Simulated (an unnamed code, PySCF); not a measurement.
Gas-phase reaction (SMILES): NC1CCCCC1 -> NC1C[CH]CCC1 + H atom; the C-H bond at the site shown breaks (other sites are not compared here).

Geometries: B3LYP-D3(BJ)/def2-TZVP minima from the unnamed code, one conformer each, not searched for the lowest. Cores are frozen in the correlated levels unless marked. UHF or UKS for open shells. Spin-orbit coupling is left out. Non-relativistic. CBS(X,Y): correlation extrapolated as X^-3; Hartree-Fock from the larger set. The bracket is a focal-point correction in the basis named. Thermal terms are rigid-rotor harmonic-oscillator values from B3LYP-D3(BJ) frequencies (unnamed code or PySCF) at 298.15 K and 1 atm. 1 Eh = 627.5095 kcal/mol. Atoms have translation alone.

```json
[
 {"species": "NC1CCCCC1", "E, RI-MP2/CBS(cc-pVTZ,cc-pVQZ)+[CCSD(T)-MP2]/cc-pVTZ (unnamed code) (Eh)": "-290.85938", "E, PBE0-D4/def2-TZVPD (unnamed code + dftd4) (Eh)": "-290.99619", "H - E (Eh)": "0.19495"},
 {"species": "NC1C[CH]CCC1", "E, RI-MP2/CBS(cc-pVTZ,cc-pVQZ)+[CCSD(T)-MP2]/cc-pVTZ (unnamed code) (Eh)": "-290.18856", "E, PBE0-D4/def2-TZVPD (unnamed code + dftd4) (Eh)": "-290.33321", "H - E (Eh)": "0.18051"},
 {"species": "H atom", "E, RI-MP2/CBS(cc-pVTZ,cc-pVQZ)+[CCSD(T)-MP2]/cc-pVTZ (unnamed code) (Eh)": "-0.49995", "E, PBE0-D4/def2-TZVPD (unnamed code + dftd4) (Eh)": "-0.50104", "H - E (Eh)": "0.00236"}
]
```

**Question.** Work out ΔE and ΔH at 298.15 K at the first level, then ΔH at the second.

**Answer.** 
1. ΔE = [(-290.18856) + (-0.49995)] - [(-290.85938)] = 0.17087 Eh = 107.2 kcal/mol at RI-MP2/CBS(cc-pVTZ,cc-pVQZ)+[CCSD(T)-MP2]/cc-pVTZ.
2. The terms H - E add up to -0.01208 Eh, so ΔH = (0.17087 + (-0.01208))×627.5095 = 99.6 kcal/mol.
3. At PBE0-D4/def2-TZVPD the same steps give ΔE = 101.6 and ΔH = 94.0 kcal/mol, a shift of -5.6 from the first level.
4. These values are not checked against measurement here, since the tables used lack a sound gas-phase enthalpy of formation for at least one species.
